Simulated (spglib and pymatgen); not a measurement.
NiH$_{12}$C$_{2}$(SN$_{3}$)$_{2}$ in C2/m

Space group C2/m (No. 12); a = 11.5577 Å, b = 8.2680 Å, c = 5.7216 Å, α = 90.00°, β = 105.65°, γ = 90.00°

```
atom  site  symmetry       x       y       z
----  ----  --------  ------  ------  ------
Ni      2a       2/m  0.0000  0.0000  0.0000
H       8j         1  0.3590  0.3556  0.2505
H       8j         1  0.4795  0.2416  0.2755
H       8j         1  0.3697  0.2388  0.0233
C       4i         m  0.2361  0.0000  0.4530
S       4i         m  0.1438  0.5000  0.3172
N       8j         1  0.4175  0.3131  0.1587
N       4i         m  0.1468  0.0000  0.2915
```

**Question.** Generate every atomic position in the conventional cell.

**Answer.** 46 atoms, in fractional coordinates:

| atom | x | y | z |
|---|---|---|---|
| Ni | 0.0000 | 0.0000 | 0.0000 |
| Ni | 0.5000 | 0.5000 | 0.0000 |
| H | 0.1410 | 0.1444 | 0.7495 |
| H | 0.1410 | 0.8556 | 0.7495 |
| H | 0.3590 | 0.3556 | 0.2505 |
| H | 0.3590 | 0.6444 | 0.2505 |
| H | 0.6410 | 0.3556 | 0.7495 |
| H | 0.6410 | 0.6444 | 0.7495 |
| H | 0.8590 | 0.1444 | 0.2505 |
| H | 0.8590 | 0.8556 | 0.2505 |
| H | 0.0205 | 0.2584 | 0.7245 |
| H | 0.0205 | 0.7416 | 0.7245 |
| H | 0.4795 | 0.2416 | 0.2755 |
| H | 0.4795 | 0.7584 | 0.2755 |
| H | 0.5205 | 0.2416 | 0.7245 |
| H | 0.5205 | 0.7584 | 0.7245 |
| H | 0.9795 | 0.2584 | 0.2755 |
| H | 0.9795 | 0.7416 | 0.2755 |
| H | 0.1303 | 0.2612 | 0.9767 |
| H | 0.1303 | 0.7388 | 0.9767 |
| H | 0.3697 | 0.2388 | 0.0233 |
| H | 0.3697 | 0.7612 | 0.0233 |
| H | 0.6303 | 0.2388 | 0.9767 |
| H | 0.6303 | 0.7612 | 0.9767 |
| H | 0.8697 | 0.2612 | 0.0233 |
| H | 0.8697 | 0.7388 | 0.0233 |
| C | 0.2361 | 0.0000 | 0.4530 |
| C | 0.2639 | 0.5000 | 0.5470 |
| C | 0.7361 | 0.5000 | 0.4530 |
| C | 0.7639 | 0.0000 | 0.5470 |
| S | 0.1438 | 0.5000 | 0.3172 |
| S | 0.3562 | 0.0000 | 0.6828 |
| S | 0.6438 | 0.0000 | 0.3172 |
| S | 0.8562 | 0.5000 | 0.6828 |
| N | 0.0825 | 0.1869 | 0.8413 |
| N | 0.0825 | 0.8131 | 0.8413 |
| N | 0.4175 | 0.3131 | 0.1587 |
| N | 0.4175 | 0.6869 | 0.1587 |
| N | 0.5825 | 0.3131 | 0.8413 |
| N | 0.5825 | 0.6869 | 0.8413 |
| N | 0.9175 | 0.1869 | 0.1587 |
| N | 0.9175 | 0.8131 | 0.1587 |
| N | 0.1468 | 0.0000 | 0.2915 |
| N | 0.3532 | 0.5000 | 0.7085 |
| N | 0.6468 | 0.5000 | 0.2915 |
| N | 0.8532 | 0.0000 | 0.7085 |

Structure: Materials Project mp-23975, relaxed with DFT. Worked out with spglib and pymatgen to 0.01 Å.
